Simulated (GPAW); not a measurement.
rock-salt (TiN)1-x(TaN)x, x = 0.75, N K edge of atom 2, with 1 Ti at 2.13 Å, 4 Ta at 2.16 Å and 1 Ta at 2.19 Å (octahedral). Method: GPAW, LDA, excited-electron core hole (neutral cell), 16-atom cell with 6.1 Å between holes, 6×6×6 k points, dipole transitions, Gaussian full width 0.9 eV up to 4 eV, rising linearly to 3.5 eV at 25 eV, without spin-orbit coupling.

```xyz
16
Lattice="0.0000 4.3150 4.3150 4.3150 0.0000 4.3150 4.3150 4.3150 0.0000" Properties=species:S:1:pos:R:3 pbc="T T T"
Ta    4.2386    0.0739    4.2704
N     2.0842    4.2520    4.3135
Ta    2.2265    6.4114    4.3141
N     4.3843    6.5452    4.3132
Ta    2.2023    0.0530    2.1778
N     4.3777    4.2554    6.4493
Ta    4.2665    2.1145    2.1768
N     6.4536    6.4927    6.4514
Ti    4.2679    6.4375    2.1853
N     2.0917    2.2253    2.1338
Ti    2.1967    4.3583    2.1842
N     4.3295    4.3045    2.1367
Ta    2.2297    2.0929    4.2719
N     4.3818    2.2268    4.3566
Ta    4.2442    4.3874    4.3155
N     6.4007    4.2535    4.3577
```

Energy from the lowest empty level; a common scale on which the isotropic spectrum has a mean of 1 over the first 20 eV.

| E (eV) | curve 1 | curve 2 |
| --- | --- | --- |
| -2.0 | 0.00 | 0.00 |
| -1.4 | 0.00 | 0.00 |
| -0.8 | 0.01 | 0.01 |
| -0.2 | 0.22 | 0.19 |
| 0.4 | 0.84 | 0.73 |
| 1.0 | 1.32 | 1.63 |
| 1.6 | 1.69 | 2.77 |
| 2.2 | 1.75 | 2.57 |
| 2.8 | 1.45 | 1.84 |
| 3.4 | 1.29 | 1.07 |
| 4.0 | 1.45 | 1.12 |
| 4.6 | 1.38 | 1.18 |
| 5.2 | 1.34 | 1.36 |
| 5.8 | 1.62 | 1.59 |
| 6.4 | 2.02 | 1.28 |
| 7.0 | 2.23 | 0.84 |
| 7.6 | 1.78 | 0.65 |
| 8.2 | 1.38 | 0.83 |
| 8.8 | 1.19 | 1.04 |
| 9.4 | 1.02 | 1.07 |
| 10.0 | 1.07 | 1.11 |
| 10.6 | 1.18 | 1.12 |
| 11.2 | 1.11 | 1.06 |
| 11.8 | 0.88 | 1.01 |
| 12.4 | 0.63 | 0.93 |
| 13.0 | 0.46 | 0.77 |
| 13.6 | 0.40 | 0.63 |
| 14.2 | 0.40 | 0.57 |
| 14.8 | 0.42 | 0.59 |
| 15.4 | 0.46 | 0.63 |
| 16.0 | 0.48 | 0.62 |
| 16.6 | 0.46 | 0.54 |
| 17.2 | 0.40 | 0.41 |
| 17.8 | 0.34 | 0.31 |
| 18.4 | 0.30 | 0.27 |
| 19.0 | 0.29 | 0.27 |
| 19.6 | 0.30 | 0.28 |
| 20.2 | 0.32 | 0.30 |
| 20.8 | 0.33 | 0.32 |
| 21.4 | 0.35 | 0.34 |
| 22.0 | 0.38 | 0.38 |
| 22.6 | 0.44 | 0.44 |
| 23.2 | 0.51 | 0.53 |
| 23.8 | 0.60 | 0.64 |
| 24.4 | 0.70 | 0.75 |
| 25.0 | 0.78 | 0.84 |
| 25.6 | 0.85 | 0.92 |
| 26.2 | 0.91 | 0.99 |
| 26.8 | 0.96 | 1.08 |
| 27.4 | 1.03 | 1.17 |
| 28.0 | 1.10 | 1.23 |
| 28.6 | 1.16 | 1.26 |
| 29.2 | 1.18 | 1.23 |
| 29.8 | 1.16 | 1.16 |

**Question.** The curves are for the electric vector along different Cartesian axes of the cell as given, for this one atom. Which is which?

Curve 1: along x (the other in-plane axis gives the same curve within 3 %), main maxima 2.0 eV (1.80), 4.2 eV (1.49) and 6.9 eV (2.24). Curve 2: along z, main maxima 1.8 eV (2.87), 5.8 eV (1.59) and 10.4 eV (1.12). A K edge sees empty p states; the first features are N p mixed into the empty d states of the Ta and Ti neighbours, and the broad ones above probably into the cations' higher empty bands. Each direction probes the empty orbitals that point along it. The holes are only 6.1 Å apart, so the shape is probably not converged with cell size; no larger cell was run here. Lifetime broadening is put in by hand, and intensities beyond about 20 eV depend on it and on the partial waves; weight that the partial waves miss at high energy is lost.

Measured cost of this study's runs, whether or not they are used above (GPAW, LDA, Ta3TiN4, 16 atoms, cutoff 500 eV), all on 4 MPI ranks of Arm Neoverse V2, shared host:

| run | k-mesh | spectrum's k-mesh | empty bands | core hole | wall time |
| --- | --- | --- | --- | --- | --- |
| SCF | 4×4×4 | – | – | – | 1.8 min |
| core-level spectrum | 5×5×5 | 6×6×6 | 124 | XCH | 10 min |

[Banner, clock and machine lines of the logs are left out without a mark of their own.]

[Logs are printed without paths, hosts, clocks, repeated set-up lines and the standing remarks that a program may print on its own settings, such as how far it seeks lower states.]

[Hosts, paths, dates, database ids (printed as entryN), source tags and the programs' standing remarks are cut or masked in the printed files.]

[Lists of maxima count a maximum above −3 eV only where it reaches 4 % of the highest in the window and stands out from its surroundings by 2 % of it (1.5 % where it reaches 55 %); shoulders and weaker maxima are passed over, and of the rest the first, up to two pre-edge ones and the few strongest are named.]
